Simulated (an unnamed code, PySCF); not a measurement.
Molecule: CH$_{2}$BBr$_{2}$, net charge 0, doublet state. It need not be the lowest isomer of its formula. SMILES: [CH2]B(Br)Br
Coordinates optimised at B3LYP-D3(BJ)/def2-TZVP (unnamed code):
```
B
C 1 1.5069
H 2 1.0836 1 122.11
H 2 1.0836 3 115.78 1 -180.00
Br 1 1.9254 2 120.37 3 -180.00
Br 1 1.9254 2 120.37 3 0.00
```
Charge 0, spin multiplicity 2.

Quantity: atomisation energy (electronic, to ground-state atoms), in eV. Correlated levels leave the core frozen unless marked. UHF or UKS for open shells. Spin-orbit coupling is left out. Frozen are the shells of the preceding noble gas and the d and f shells that filled before the atom's block. Non-relativistic. The coupled-cluster limit lacks core correlation, which all-electron functionals hold. Basis-set limits of correlation are two-point, X^-3; Hartree-Fock from the larger set. [CCSD(T)-MP2]/basis is that difference in the basis named.

```tsv
level	program	atomisation energy (eV)	minus last row
HF-D4/def2-TZVPD	PySCF + dftd4	16.76	-4.27
PBE0/def2-TZVPD	unnamed code	21.51	0.48
BHLYP-D3(BJ)/def2-TZVPD	unnamed code + dftd3	20.71	-0.32
TPSSh-D4/def2-TZVPD	PySCF + dftd4	21.50	0.47
LC-wPBE-D4/def2-TZVPD	unnamed code + dftd4	21.34	0.31
RPA@PBE/cc-pVQZ	unnamed code	19.33	-1.70
CCSD/aug-cc-pVTZ	unnamed code	20.18	-0.85
CCSD(T)/STO-3G	unnamed code	22.52	1.49
CCSD(T)/6-31G*	unnamed code	19.50	-1.53
RI-MP2/CBS(aug-cc-pVTZ,aug-cc-pVQZ)+[CCSD(T)-MP2]/aug-cc-pVTZ	unnamed code	21.03	0.00
```
